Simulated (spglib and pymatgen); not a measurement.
Eu(AgGe)2 in I4/mmm

Space group I4/mmm (No. 139); a = 4.3700 Å, b = 4.3700 Å, c = 10.8960 Å, α = 90.00°, β = 90.00°, γ = 90.00°

| atom | site | symmetry | x | y | z |
|---|---|---|---|---|---|
| Eu | 2a | 4/mmm | 0.0000 | 0.0000 | 0.0000 |
| Ag | 4d | -4m2 | 0.0000 | 0.5000 | 0.2500 |
| Ge | 4e | 4mm | 0.0000 | 0.0000 | 0.3886 |

The cell is strained by -2 % along [110]; perpendicular directions and fractional coordinates are kept.

Problem. Give the symmetry of the changed crystal and its independent sites.

Solution. Orthorhombic, point group mmm (order 8, from 16), Pearson symbol oF20. Geometry alone; nothing is said of energy. Sites in one of the equivalent settings:

Space group Fmmm (No. 69); a = 6.0564 Å, b = 6.1800 Å, c = 10.8960 Å, α = 90.00°, β = 90.00°, γ = 90.00°

```
atom  site  symmetry       x       y       z
----  ----  --------  ------  ------  ------
Eu      4a       mmm  0.0000  0.0000  0.0000
Ag      8f       222  0.2500  0.2500  0.2500
Ge      8i       mm2  0.0000  0.0000  0.3886
```

Structure: Materials Project mp-1206337, relaxed with DFT. (spglib and pymatgen; tolerance 0.01 Å.)
